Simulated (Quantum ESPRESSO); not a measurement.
Field gradients of K2NaYBr6 from a PBE PAW density (pw.x of a modified build of Quantum ESPRESSO, JTH datasets) with the all-electron reconstruction of Petrilli and co-workers, 30 Ha, k-mesh 4×4×4 through Γ:

```
CELL_PARAMETERS angstrom
      0.00000     5.67577     5.67577
      5.67577     0.00000     5.67577
      5.67577     5.67577     0.00000
ATOMIC_POSITIONS crystal
  K  0.75000 0.75000 0.75000
  K  0.25000 0.25000 0.25000
  Na 0.50000 0.50000 0.50000
  Y  0.00000 0.00000 0.00000
  Br 0.75447 0.24553 0.24553
  Br 0.24553 0.75447 0.75447
  Br 0.24553 0.75447 0.24553
  Br 0.75447 0.24553 0.75447
  Br 0.24553 0.24553 0.75447
  Br 0.75447 0.75447 0.24553
```
The geometry is a computed Materials Project entry, not a measured one. It is K2NaYBr6 in Fm-3m; whether this form has been observed was not checked. Stability against distortions was not tested. The run has no spin polarisation.

Vzz is the sum of three terms, each taken along its main axis: the smooth valence density, the ions (nucleus and frozen core) with the augmentation charges of all other spheres, and the all-electron minus smooth density in the atom's own sphere. The split hangs on the datasets.  Cores are frozen. Against all-electron runs on small test molecules, this scheme's |Vzz| missed by −5 % on Br.

```json
[
 {"site": "Br (atoms 5, 6, 7, 8, 9, 10)", "smooth valence density": "-0.181", "ions and other spheres": "0.202", "own sphere": "(withheld)", "Vzz (a.u.)": "(withheld)"}
]
```

Problem. Complete the blanks.

Solution. 
- Br (atoms 5, 6, 7, 8, 9, 10), own sphere: 0.869
- Br (atoms 5, 6, 7, 8, 9, 10), Vzz (a.u.): 0.890
